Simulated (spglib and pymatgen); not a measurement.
# Er(CoB)2 in I4/mmm

```cif
data_B4Co4Er2
_chemical_formula_sum 'Er2 Co4 B4'
_space_group_name_H-M_alt 'I4/mmm'
_space_group_IT_number 139
_space_group_name_Hall '-I 4 2'
_cell_length_a 3.51816
_cell_length_b 3.51816
_cell_length_c 9.20341
_cell_angle_alpha 90.000
_cell_angle_beta 90.000
_cell_angle_gamma 90.000
loop_
_atom_site_label
_atom_site_type_symbol
_atom_site_symmetry_multiplicity
_atom_site_Wyckoff_symbol
_atom_site_fract_x
_atom_site_fract_y
_atom_site_fract_z
_atom_site_occupancy
Er1 Er 2 a 0.00000 0.00000 0.00000 1
Co1 Co 4 d 0.00000 0.50000 0.25000 1
B1 B 4 e 0.00000 0.00000 0.35024 1
```

Problem. What layers does a cut along (101) meet, and what is the surface unit cell?

Solution. Surface mesh 3.518 Å × 5.231 Å, angle 109.6°, area 17.33 Å². The stacking repeats (up to a lateral shift) every 3.286 Å. Layers (atoms within 0.1 Å grouped), per mesh:

```csv
layer,height (Å),atoms,gap to next (Å)
1,0.00,B,0.33
2,0.33,Co,0.82
3,1.15,Er,0.82
4,1.97,Co,0.33
5,2.30,B,0.98
```

Coordinates from mp-568509 of the Materials Project (computed, not measured). By spglib and pymatgen, symprec 0.01 Å.
